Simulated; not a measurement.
Worked example: self-consistent single point of CsBr (P1, 6 atoms in the cell) in the unnamed code.

Method: PBEsol, default PAW files made with PBE (plane waves; the unnamed code).

```yaml
crystal:
  lattice:
    - [5.62670, 0.00000, 0.00000]
    - [-2.81335, 4.87287, 0.00000]
    - [0.00000, 0.00000, 12.89052]
  atoms:
    - { symbol: Cs, position: [0.71665, 0.00189, 0.66466] }
    - { symbol: Cs, position: [0.00023, 0.72042, 0.33421] }
    - { symbol: Cs, position: [0.27560, 0.27754, 0.99964] }
    - { symbol: Br, position: [0.49517, 0.00039, 0.16513] }
    - { symbol: Br, position: [0.00236, 0.48650, 0.83455] }
    - { symbol: Br, position: [0.51000, 0.51326, 0.50180] }
```

Reference input (self-consistent single point, DFT, PBEsol, plane waves, default PAW files made with PBE): basis.ecutwfc = 420 eV; kpoints.mp_grid.grid = 4 4 2; hamiltonian.xc = pbesol; hamiltonian.pseudopotentials = {kind: paw} (the program's default PAW files); scf.occupations.method = cold; scf.occupations.width = 0.136 eV. This run's input differs from it in these lines:

Input for the unnamed code:
```diff
@@ -13,3 +13,3 @@
 basis:
-  ecutwfc: 420.0
+  ecutwfc: 210.0
 kpoints:
```

Output, abridged:

```
SCF iter   1: F=—  HF=-24973.821870 eV  |F-HF|=—  |Δ(HF+E_count)|=         —  Δρ=4.22e-3  dr2=2.01e-2  ethr=1.77e-3  ⟨swp⟩=10.3  Hψ=3408  notcnv=0
all-band conjugate gradients solve this SCF's bands
preconditioner: auto → Resta (q_TF=auto, 1.956 Å⁻¹)
SCF iter   2: F=—  HF=-24973.830653 eV  |F-HF|=—  |Δ(HF+E_count)|=   8.78e-3  S|Δr|=    0.00e0  Δρ=2.08e-3  dr2=3.57e-3  ethr=4.18e-5  ⟨swp⟩=2.1  Hψ=1140  notcnv=0
SCF iter   3: F=—  HF=-24973.835382 eV  |F-HF|=—  |Δ(HF+E_count)|=   4.73e-3  S|Δr|=    0.00e0  Δρ=2.75e-4  dr2=6.74e-5  ethr=7.43e-6  ⟨swp⟩=2.8  Hψ=1043  notcnv=0
SCF iter   4: F=—  HF=-24973.836141 eV  |F-HF|=—  |Δ(HF+E_count)|=   7.59e-4  S|Δr|=    0.00e0  Δρ=2.40e-5  dr2=1.93e-6  ethr=1.40e-7  ⟨swp⟩=2.1  Hψ=994  notcnv=0
SCF iter   5: F=—  HF=-24973.836148 eV  |F-HF|=—  |Δ(HF+E_count)|=   7.41e-6  S|Δr|=    0.00e0  Δρ=6.00e-6  dr2=2.34e-7  ethr=2.08e-10  ⟨swp⟩=12.6  Hψ=3586  notcnv=0
SCF iter   6: F=-24973.836149 eV  HF=-24973.836149 eV  |F-HF|=4.36e-8  |Δ(HF+E_count)|=   6.40e-7  S|Δr|=    0.00e0  Δρ=1.64e-6  dr2=1.97e-8  ethr=2.08e-10  ⟨swp⟩=5.0  Hψ=2520  notcnv=0
SCF 1 converged in 6 iterations: F = -24973.836149 eV  dr2 = 1.97e-8
Stability not checked (fill_not_monotonic)
Free energy (F): -24973.836149 eV
Internal energy: -24973.836149 eV  (E = F + TS)
E sigma→0 (E₀):  -24973.836149 eV
Fermi energy:    2.198442 eV
--- Forces (eV/Å), atoms counted from 1 ---
  atom   1  Cs    -0.13479430     0.10624304     0.09592250
  atom   2  Cs     0.09421415    -0.07082078    -0.06856530
  atom   3  Cs     0.12737012     0.05312177     0.09104952
  atom   4  Br     0.68038280    -0.02977214     0.06938439
  atom   5  Br    -0.42814620     0.64615216    -0.10113158
  atom   6  Br    -0.33901631    -0.70491383    -0.08665721
--- Stress (GPa, compression-positive) ---
        0.035820      -0.081336       0.121173
       -0.081336       0.062208       0.068778
        0.121173       0.068778       1.368318
  P = ⅓ Tr σ = 0.4888 GPa (4.888 kbar)
  The stress holds the Pulay correction. Without it, at fixed plane waves, as pw.x and ABINIT print it: P = -4.0810 GPa
```

The run converged in 6 iterations. Against the reference run the free energy rises by 406 meV/atom, the pressure moves little (0.47 to 0.49 GPa), the largest force moves little (0.778 to 0.787 eV/Å) and the gap on the mesh goes from 3.503 to 3.559 eV.

The starting cell was generated: these elements placed on a structure prototype, without a prior relaxation; it need not be a known phase or ordering of this composition. Its atoms were displaced at random. The unnamed code's pressure includes its estimate of the finite-basis (Pulay) stress. Without the estimate this run gives -4.08 GPa. The cutoff lies below the one recommended for these files.
